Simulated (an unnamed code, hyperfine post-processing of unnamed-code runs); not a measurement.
**Hyperfine shifts in CsLiMnS2 from spin-polarised DFT**

How far does Mn shift the 7Li, 133Cs and 33S resonances of CsLiMnS2 at 340 K?

Main program and level: unnamed code; DFT, PBEsol+U, plane-wave PAW, default files (PAW set soft_2), collinear spin, scalar-relativistic.

**1. The structure**

It takes space group I-4m2 (No. 119, tetragonal). The conventional cell has a = 4.164 Å, b = 4.164 Å, c = 14.133 Å, α = 90.00°, β = 90.00°, γ = 90.00°. Nearest to Cs lie 8 S at 3.68 to 3.69 Å. Mn has 4 S at 2.46 Å nearest. S has 2 Mn at 2.46 Å and 2 Li at 2.46 Å and 4 Cs at 3.69 Å nearest. Nearest to S lie 2 Li at 2.46 Å and 2 Mn at 2.46 Å and 4 Cs at 3.68 Å. Nearest to Li lie 4 S at 2.46 Å. Farther neighbours and most contacts between anions are not listed.

The cell is a computed entry of the Materials Project; it need not be the form that is stable at ambient conditions. The run's cell holds 10 atoms, a multiple of the primitive cell, so that one ion can be reversed against another. The atoms were relaxed beforehand at this level of theory at fixed cell, with all moments parallel.

**2. Saturated spin state**

With all Mn moments parallel, the spin density at each nucleus is that of the fully magnetised paramagnet. A Hubbard U holds the open shell closer to the ion than the plain functional does, which changes how much spin reaches the ligands.

File input.yaml:

```yaml
crystal:
  lattice:
    - [0.0, -8.327448, 0.0]
    - [4.163724, 0.0, 0.0]
    - [-2.081862, 2.081862, 7.066545]
  atoms:
    - { symbol: Cs, position: [4.518e-06, 9.0382e-06, 1.80764e-05] }
    - { symbol: Cs, position: [0.500004518, 9.0382e-06, 1.80764e-05] }
    - { symbol: Mn, position: [0.3750018519, 0.2500037097, 0.5000074193], spin: 5.0 }
    - { symbol: Mn, position: [0.8750018519, 0.2500037097, 0.5000074193], spin: 5.0 }
    - { symbol: S, position: [0.1716019574, 0.3432039153, 0.6864078306] }
    - { symbol: S, position: [0.6716019574, 0.3432039153, 0.6864078306] }
    - { symbol: S, position: [0.3283921083, 0.6567842056, 0.3135684111] }
    - { symbol: S, position: [0.8283921083, 0.6567842056, 0.3135684111] }
    - { symbol: Li, position: [0.1249995644, 0.7499991313, 0.4999982626] }
    - { symbol: Li, position: [0.6249995644, 0.7499991313, 0.4999982626] }
magnetization:
  spin_polarized: true
kpoints:
  mp_grid: { grid: [3, 6, 6] }
scf:
  lower_state_search: "off"
  occupations: { method: fermi_dirac, width: 0.02 }
hamiltonian:
  xc: pbesol
  hubbard: [{ species: Mn, l: d, u_eff: 3.9 }]
output:
  efg:
    contact_densities: true
    quadrupole_moments_barn: { Cs: -0.00343, Mn: 0.33, S: -0.0694, Li: -0.0401 }
  forces: false
  write_density: true
  write_potential: true
  elf: true
  volumetric_format: npy
```

Launch:

```sh
> dft run input.yaml --threads 4 --pin off --max-ram 8192MiB --backend cpu --events-out ev --progress --plain --runs-dir out
```

Numbers of over 12 decimals in the logs are rounded to 6 here.

The log of the run:

```text
[a pick of lines, long numbers rounded; other set-up, energy and force rows are left out]
Functional definition: PBEsol
Crystal: 10 atoms, lattice volume = 245.020 Å³
Basis set: ecut = 420 eV, 4777 PW (Γ)
Symmetry: 4 space group operations
Magnetic group: BNS 44.229 (UNI 327), of the structure as read, at distance tolerance 6.3e-5 Å
k-points: 34 of 108 (time reversal used)
Functional: x = pbesol(κ = 0.804, μ = 0.123457), c = pbesol(β = 0.046)
SCF iter   1: F=—  HF=-22863.816439 eV  |F-HF|=—  |Δ(HF+E_count)|=         —  Δρ=1.61e-2 (↑1.61e-2 ↓1.55e-2)  dr2=2.11e0  dr2_m=2.58e-2  M=10.000 μB ∫|m|=10.020 μB  β_m=0.30  ethr=2.70e-3  ⟨swp⟩=1.0  Hψ=21554  notcnv=0
preconditioner: auto → Resta (q_TF=auto, 2.254 Å⁻¹)  ε∞=4.2  [insulator: Δε(μ)=2.075 eV  Ē_g=9.741 eV  σ=0.020 eV  W_gap=1.00  n_scr=46 (ndim 8)  ℏωp=17.4 eV  f_vac=0.000  D(μ)=0.00/eV (n_scr^D=0)  ε∞_Penn≈4.2]
SCF iter   2: F=—  HF=-22863.447009 eV  |F-HF|=—  |Δ(HF+E_count)|=   3.69e-1  Δρ=1.04e-2 (↑7.75e-3 ↓1.04e-2)  dr2=9.12e-1  dr2_m=2.40e-2  M=10.000 μB ∫|m|=10.038 μB  β_m=0.30  ethr=2.70e-3  ⟨swp⟩=2.5  Hψ=5720  notcnv=0
SCF iter   3: F=—  HF=-22863.342634 eV  |F-HF|=—  |Δ(HF+E_count)|=   1.04e-1  Δρ=7.54e-3 (↑5.46e-3 ↓7.54e-3)  dr2=5.03e-1  dr2_m=2.01e-2  M=10.000 μB ∫|m|=10.045 μB  β_m=0.65  ethr=1.17e-3  ⟨swp⟩=1.7  Hψ=4766  notcnv=0  defer=245
SCF iter   4: F=—  HF=-22863.271298 eV  |F-HF|=—  |Δ(HF+E_count)|=   7.13e-2  Δρ=2.26e-3 (↑2.26e-3 ↓2.09e-3)  dr2=4.10e-2  dr2_m=4.11e-4  M=10.000 μB ∫|m|=10.060 μB  β_m=0.59  ethr=6.44e-4  ⟨swp⟩=3.4  Hψ=6728  notcnv=0  defer=354
SCF iter   5: F=—  HF=-22863.266245 eV  |F-HF|=—  |Δ(HF+E_count)|=   5.05e-3  Δρ=9.00e-4 (↑9.00e-4 ↓6.37e-4)  dr2=4.26e-3  dr2_m=2.10e-4  M=10.000 μB ∫|m|=10.070 μB  β_m=0.80  ethr=5.25e-5  ⟨swp⟩=2.9  Hψ=7772  notcnv=0  defer=386
SCF iter   6: F=—  HF=-22863.268099 eV  |F-HF|=—  |Δ(HF+E_count)|=   1.85e-3  Δρ=1.24e-4 (↑1.24e-4 ↓1.14e-4)  dr2=2.20e-4  dr2_m=1.34e-6  M=10.000 μB ∫|m|=10.072 μB  β_m=0.90  ethr=5.47e-6  ⟨swp⟩=2.0  Hψ=5586  notcnv=0  defer=386
SCF iter   7: F=—  HF=-22863.268237 eV  |F-HF|=—  |Δ(HF+E_count)|=   1.38e-4  Δρ=3.13e-5 (↑3.13e-5 ↓2.71e-5)  dr2=1.03e-5  dr2_m=3.08e-7  M=10.000 μB ∫|m|=10.072 μB  β_m=0.95  ethr=2.82e-7  ⟨swp⟩=2.0  Hψ=4653  notcnv=0  defer=386
SCF iter   8: F=—  HF=-22863.268417 eV  |F-HF|=—  |Δ(HF+E_count)|=   1.80e-4  Δρ=7.59e-6 (↑7.59e-6 ↓6.89e-6)  dr2=5.89e-7  dr2_m=2.84e-9  M=10.000 μB ∫|m|=10.072 μB  β_m=0.97  ethr=1.32e-8  ⟨swp⟩=2.0  Hψ=5272  notcnv=0  defer=386
iter 9 met the thresholds in force, and the SCF goes on: an eigenvalue changes by 0.11 meV, over its tolerance of 0.06 meV (output.eigenvalues, Limitations)
SCF iter   9: F=-22863.268418 eV  HF=-22863.268418 eV  |F-HF|=5.23e-9  |Δ(HF+E_count)|=   3.79e-7  Δρ=1.36e-6 (↑1.36e-6 ↓1.31e-6)  dr2=3.60e-8  dr2_m=5.30e-11  M=10.000 μB ∫|m|=10.072 μB  β_m=0.99  ethr=1.28e-10  ⟨swp⟩=11.4  Hψ=15038  notcnv=0
SCF iter  10: F=-22863.268418 eV  HF=-22863.268418 eV  |F-HF|=1.02e-10  |Δ(HF+E_count)|=   1.74e-8  Δρ=4.84e-7 (↑4.22e-7 ↓4.84e-7)  dr2=2.27e-9  dr2_m=1.89e-11  M=10.000 μB ∫|m|=10.072 μB  ethr=4.62e-11  ⟨swp⟩=1.0  Hψ=8842  notcnv=0
SCF 1 converged in 10 iterations: F = -22863.268418 eV  dr2 = 2.27e-9
SCF converged after 10 iterations
an eigenvalue changed by more than its tolerance at an iteration that met the thresholds in force, so the SCF went on 1 time: the last check found none over its tolerance
Magnetization: 10.0000 μB (44.0000 up, 34.0000 down)
Absolute magnetization: 10.0724 μB (∫|ρ↑−ρ↓|, with the PAW one-centre terms)
Per-site moments (μB) at R_I (Å): [(0.011634, 1.519977), (0.011634, 1.519977), (4.308753, 1.016223), (4.308753, 1.016223), (0.042231, 1.016223), (0.042231, 1.016223), (0.042239, 1.016269), (0.042239, 1.016269), (0.00210194, 1.016237), (0.00210194, 1.016237)]
Free energy (F): -22863.268418 eV
Fermi energy:    6.495174 eV
--- PAW observables at the nuclei: V_zz in 10²¹ V/m², potentials from the cell's mean, atoms counted from 1 ---
  atom   1  Cs V_zz =    -2.832829   η = 0.0000   by run symmetry: allowed   C_q = +0.2349 MHz
            electrostatic potential = -9373.614076 V   contact ρ = 1897986.837783 e/Å³   contact ρ_s (e/Å³): all electrons +0.449673, valence +0.427661
  atom   2  Cs V_zz =    -2.832829   η = 0.0000   by run symmetry: allowed   C_q = +0.2349 MHz
            electrostatic potential = -9373.614076 V   contact ρ = 1897986.837783 e/Å³   contact ρ_s (e/Å³): all electrons +0.449673, valence +0.427661
  atom   3  Mn V_zz =    +2.563925   η = 0.0018   by run symmetry: allowed   C_q = +20.4585 MHz
            electrostatic potential = -3025.323061 V   contact ρ = 87584.142269 e/Å³   contact ρ_s (e/Å³): all electrons -2.116856, valence +7.363907
  atom   4  Mn V_zz =    +2.563925   η = 0.0018   by run symmetry: allowed   C_q = +20.4585 MHz
            electrostatic potential = -3025.323061 V   contact ρ = 87584.142269 e/Å³   contact ρ_s (e/Å³): all electrons -2.116856, valence +7.363907
  atom   5  S  V_zz =    +3.824544   η = 0.6652   by run symmetry: allowed   C_q = -6.4179 MHz
            electrostatic potential = -1632.906480 V   contact ρ = 19698.142119 e/Å³   contact ρ_s (e/Å³): all electrons +0.388255, valence +0.400358
  atom   6  S  V_zz =    +3.824544   η = 0.6652   by run symmetry: allowed   C_q = -6.4179 MHz
            electrostatic potential = -1632.906480 V   contact ρ = 19698.142119 e/Å³   contact ρ_s (e/Å³): all electrons +0.388255, valence +0.400358
  atom   7  S  V_zz =    +3.823727   η = 0.6659   by run symmetry: allowed   C_q = -6.4165 MHz
            electrostatic potential = -1632.906630 V   contact ρ = 19698.143098 e/Å³   contact ρ_s (e/Å³): all electrons +0.388438, valence +0.400540
  atom   8  S  V_zz =    +3.823727   η = 0.6659   by run symmetry: allowed   C_q = -6.4165 MHz
            electrostatic potential = -1632.906630 V   contact ρ = 19698.143098 e/Å³   contact ρ_s (e/Å³): all electrons +0.388438, valence +0.400540
  atom   9  Li V_zz =    +0.007562   η = 0.0041   by run symmetry: allowed   C_q = -0.0073 MHz
            electrostatic potential = -168.557539 V   contact ρ = 93.015550 e/Å³   contact ρ_s (e/Å³): all electrons -0.026873, valence -0.026460
  atom  10  Li V_zz =    +0.007562   η = 0.0041   by run symmetry: allowed   C_q = -0.0073 MHz
            electrostatic potential = -168.557539 V   contact ρ = 93.015550 e/Å³   contact ρ_s (e/Å³): all electrons -0.026873, valence -0.026460
--- Band table (eV; the first three rows and the last of 68) ---
  k-point 0 ↑: bands = ["-75.7039", "-75.7039", "-44.6123", "-44.6122", "-44.5454", "-44.5445", "-44.5445", "-44.5444", "-38.5680", "-38.5672", "-15.7382", "-15.6707", "-6.4769", "-6.2003", "-6.0631", "-6.0508", "-2.9034", "-2.6159", "-2.5370", "-2.2202", "-2.2202", "-2.1150", "0.3727", "0.3729", "0.3955", "0.4746", "0.5133", "0.6811", "0.7778", "0.9115", "0.9663", "0.9886", "1.6261", "2.7269", "2.8550", "3.4423", "3.4424", "4.3629", "4.6358", "4.7120", "4.9172", "5.3909", "5.3909", "5.4654", "7.7300", "8.7735", "8.8095", "9.3440", "9.6744", "9.9907", "10.6513", "10.8583", "11.0481", "11.2136"]
  k-point 1 ↑: bands = ["-75.7039", "-75.7039", "-44.6123", "-44.6122", "-44.5454", "-44.5445", "-44.5445", "-44.5444", "-38.5680", "-38.5672", "-15.7381", "-15.6707", "-6.4951", "-6.2002", "-6.0632", "-6.0341", "-2.9023", "-2.6170", "-2.5238", "-2.2192", "-2.2192", "-2.1150", "0.3665", "0.3668", "0.3955", "0.4843", "0.5136", "0.6811", "0.7407", "0.9086", "0.9672", "0.9886", "1.6288", "2.7289", "2.9353", "3.4650", "3.4651", "4.3489", "4.6361", "4.7117", "4.9283", "5.2555", "5.3706", "5.3707", "8.0033", "8.6431", "8.8587", "9.0948", "9.5394", "10.3226", "10.6220", "10.9260", "11.1538", "11.2062"]
  k-point 2 ↑: bands = ["-75.7039", "-75.7039", "-44.6123", "-44.6122", "-44.5454", "-44.5445", "-44.5445", "-44.5444", "-38.5680", "-38.5672", "-15.7378", "-15.6707", "-6.5278", "-6.2002", "-6.0632", "-6.0042", "-2.9023", "-2.6170", "-2.4966", "-2.2173", "-2.2173", "-2.1150", "0.3542", "0.3545", "0.3955", "0.5136", "0.5150", "0.6557", "0.6811", "0.9086", "0.9672", "0.9886", "1.6289", "2.7289", "3.1242", "3.5116", "3.5117", "4.3489", "4.6361", "4.7117", "4.8701", "4.9283", "5.3286", "5.3287", "8.2199", "8.5567", "8.8587", "9.1863", "9.5394", "10.3783", "10.6220", "11.0783", "11.1538", "11.2062"]
  k-point 33 ↓: bands = ["-70.9097", "-70.9097", "-39.8832", "-39.8831", "-39.8397", "-39.8395", "-39.8390", "-39.8383", "-38.5708", "-38.5703", "-15.6494", "-15.6183", "-5.9492", "-5.8282", "-5.8219", "-5.7609", "-2.8885", "-2.8726", "-2.7226", "-2.5444", "-2.4568", "-2.3266", "1.9311", "1.9755", "2.7637", "2.8086", "3.0678", "3.3144", "3.4362", "3.6122", "3.6962", "3.8033", "4.0169", "4.2164", "7.8177", "8.1733", "8.3459", "8.5434", "8.5904", "8.6546", "8.8695", "9.0297", "9.0804", "9.2944", "10.0048", "10.1813", "10.5720", "10.8335", "10.9812", "11.3066", "11.3454", "11.4797", "11.6382", "12.0946"]
Occupation matrices written to <dir>
```

Wall time 31 s (4 threads of Arm Neoverse V2, shared host); peak memory 1.2 GiB.

The cell holds 10.00 μB on 2 Mn, so S = 2.50. The contact field is B = (2μ₀/3) μB ρ_s, 7.769 T for 1 e/Å³, and A_iso = γB/(2πS) sums over all ions. The valence part leaves out the polarisation of the shells that the files keep in the core (H has none; for Li and Na most or all inner electrons count as valence):

```csv
site,atom,atoms in cell,links to Mn,field (T),valence part (T),A_iso (MHz)
Li,9,2,4 Mn through links of 73° (8),-0.209,-0.206,-1.38
Cs,1,2,12 Mn through links of 81° (8) and 143° (8),3.49,3.32,7.86
S,5,4,bonded to 2 Mn at 2.46 Å,3.02,3.11,3.95
```

Spin density in the ab plane at fractional z = 0.500, with atoms of Mn and Li within 0.2 Å of it.

Ten even steps from '0' (0.0 e/Å³) to '9' (5.9 e/Å³), each cell a mean:
```
00000000000000000000000
00000000000000000000000
00000000000000000000000
00000000000000000000000
00000000000000000000000
00000000000000000000000
00000001220000000001210
00000003982000000016940
00000003982000000016940
00000001220000000001210
00000000000000000000000
```
Columns run along a (8.3 Å), rows up along b (4.2 Å). Atoms in or near the plane, at fractional coordinates: Mn at (0.38, 0.25), Mn at (0.88, 0.25), Li at (0.12, 0.75), Li at (0.62, 0.75).

**3. Reversing single moments**

Above the ordering point the moments are not free: their couplings set the Weiss constant, which scales every shift. Reversing one ion measures these couplings, and shows at once how much of each shift that ion sends.

Edit input.yaml of step 2 so:

```diff
@@ -8,4 +8,4 @@
     - { symbol: Cs, position: [0.500004518, 9.0382e-06, 1.80764e-05] }
-    - { symbol: Mn, position: [0.3750018519, 0.2500037097, 0.5000074193], spin: 5.0 }
-    - { symbol: Mn, position: [0.8750018519, 0.2500037097, 0.5000074193], spin: 5.0 }
+    - { symbol: Mn, position: [0.3750018519, 0.2500037097, 0.5000074193], spin: -4.3 }
+    - { symbol: Mn, position: [0.8750018519, 0.2500037097, 0.5000074193], spin: 4.3 }
     - { symbol: S, position: [0.1716019574, 0.3432039153, 0.6864078306] }
@@ -31,5 +31 @@
   forces: false
-  write_density: true
-  write_potential: true
-  elf: true
-  volumetric_format: npy
```

The log of the run:

```text
[a pick of lines, long numbers rounded; other set-up, energy and force rows are left out]
[...]
atom   1  Cs V_zz =    -2.892155   η = 0.0167   by run symmetry: allowed   C_q = +0.2399 MHz
[...]
atom   2  Cs V_zz =    -2.892155   η = 0.0167   by run symmetry: allowed   C_q = +0.2399 MHz
[...]
atom   3  Mn V_zz =    +2.572169   η = 0.0312   by run symmetry: allowed   C_q = +20.5243 MHz
[...]
atom   4  Mn V_zz =    +2.572169   η = 0.0312   by run symmetry: allowed   C_q = +20.5243 MHz
[...]
atom   5  S  V_zz =    +3.850143   η = 0.5976   by run symmetry: allowed   C_q = -6.4609 MHz
[...]
atom   6  S  V_zz =    +3.850143   η = 0.5976   by run symmetry: allowed   C_q = -6.4609 MHz
[...]
atom   7  S  V_zz =    +3.800522   η = 0.7043   by run symmetry: allowed   C_q = -6.3776 MHz
[...]
atom   8  S  V_zz =    +3.800522   η = 0.7043   by run symmetry: allowed   C_q = -6.3776 MHz
[...]
atom   9  Li V_zz =    +0.008745   η = 0.1236   by run symmetry: allowed   C_q = -0.0085 MHz
[...]
atom  10  Li V_zz =    +0.008745   η = 0.1236   by run symmetry: allowed   C_q = -0.0085 MHz
[...]
Occupation matrices written to <dir>
```

Wall time 14 s (4 threads); peak memory 1.1 GiB; 53 s of CPU time.

The parallel state has -22863.2684 eV at zero smearing. Each flip reverses one ion with all its periodic images. It gives an energy and, by half the change of the contact field, the share of that set of ions in each shift at 340 K (ppm; atoms of one site can get unlike shares):

```csv
atom reversed,energy (eV),change (meV),Li,Cs,S
Mn3,-22863.3272,-58.8,-483 / -479,1220 / 14900,1300 / 6940 / 6960 / 12600
```

In mean-field theory Θ = ΔE (S + 1) / (6 S k_B): Θ = -159 K. Couplings between an ion and its own images are missing, and in this cell images lie no farther than 1.2 times the shortest distance between magnetic ions, so couplings that may matter are lost and this Θ is not relied on. Θ = 0 is used for the shifts.

**4. Cost against result**

Spin transfer to the ligands hangs on how far the functional delocalises the open shell, so other levels show how much the fields depend on it.

Contact fields (T) with all moments parallel; times on 4 threads of Arm Neoverse V2, shared host. B3LYP ran on a 2×4×4 mesh, against 3×6×6 for the first row. Each level takes the cutoff that its files ask for.

```csv
level,moment (μB),time,Li,Cs,S
PBEsol +U Mn 3.9 eV,10.00,31 s,-0.209,3.49,3.02
r2SCAN,10.00,64 s,-0.329,3.97,5.97
r2SCAN +U Mn 2.5 eV,10.00,70 s,-0.303,3.04,4.78
B3LYP,10.00,2.7 min,-0.266,3.36,4.83
```

**5. Shifts at temperature**

The shift is δ = B · g μB (S + 1) / (3 k_B (T − Θ)) with g = 2; at 340 K and Θ = 0 K one tesla gives 4610 ppm. The anisotropy is a sum over point dipoles on the Mn ions, scaled alike; on atoms bound to Mn, spin in their own p shell adds an anisotropy that this leaves out.

```csv
site,nucleus,δ_iso (ppm),with the calculated Θ,reduced anisotropy (ppm),asymmetry
Li,7Li,-962,-656,-3430,0.00
Cs,133Cs,16100,11000,1400,0.00
S,33S,13900,9470,3040,0.49
```

The reduced anisotropy is δ_zz − δ_iso, with zz the principal value farthest from δ_iso. The Weiss constant adds its own doubt: exchange couplings from semilocal functionals with a U can miss even their sign, and a Θ lower by 100 K would lower every shift by 23 %.

7Li MAS at 4.7 T (77.8 MHz), 40 kHz, 340 K; contact and dipolar shift alone, no orbital or quadrupolar part; lines under 1.5 % of the strongest are left out. NMR lines, with heights relative to the strongest:

```csv
position (ppm),label,intensity
-5076.8,Li -8,1.7
-4562.5,Li -7,5.1
-4048.2,Li -6,13
-3533.9,Li -5,24
-3019.6,Li -4,37
-2505.3,Li -3,21
-1991.0,Li -2,38
-1476.7,Li -1,28
-962.4,Li centre,27
-448.2,Li +1,56
66.1,Li +2,100
580.4,Li +3,72
1094.7,Li +4,17
1609.0,Li +5,3.6
```

**6. Outcome**

```
spin of Mn                                   : 2.50
Weiss constant, mean field (rough, not used) : -159 K
7Li contact shift at 340 K, Θ = 0 K          : -962 ppm
133Cs contact shift at 340 K, Θ = 0 K        : 16100 ppm
33S contact shift at 340 K, Θ = 0 K          : 13900 ppm
```

**Reading.** At 340 K the Mn moments shift 7Li on Li by -962 ppm, 133Cs on Cs by 16100 ppm and 33S on S by 13900 ppm, scaled with a pure Curie law. No measured Weiss constant is at hand, and the one from single flips is too rough to scale with, so the shifts are given for a pure Curie law; each 30 K of Θ would move them by about 9 %. The flip reverses only 2 of the 4 nearest couplings; if all are alike and farther ones are small, Θ would be near -318 K, and at 340 K every shift would be 0.52 times the value at Θ = 0. The calculated Θ of -159 K would multiply them by 0.68. Over the levels shown that keep the moment, the field at Li runs from -0.329 T (r2SCAN) to -0.209 T (PBEsol +U Mn 3.9 eV). 2 further runs of this session (trial settings, or flips that did not finish) are not shown. The shift of Li is negative: the spin density at the nucleus is opposite to the Mn moments, the mark of spin polarisation outweighing delocalisation. All this holds only well above the ordering temperature and the strongest exchange, neither of which is computed. The orbital (chemical) shift and the pseudocontact shift from g anisotropy are not included. For anions bound to the magnetic ion the point-dipole anisotropy lacks the spin in their own p orbitals, and their lines are broad and relax fast. The dipole sum is for a spherical crystallite; bulk susceptibility, which broadens real lines, and quadrupolar couplings are left out.

[Logs are printed without paths, hosts, clocks, repeated set-up lines and the standing remarks that a program may print on its own settings, such as how far it seeks lower states.]

[Hosts, paths, dates, database ids (printed as entryN), source tags and the programs' standing remarks are cut or masked in the printed files.]
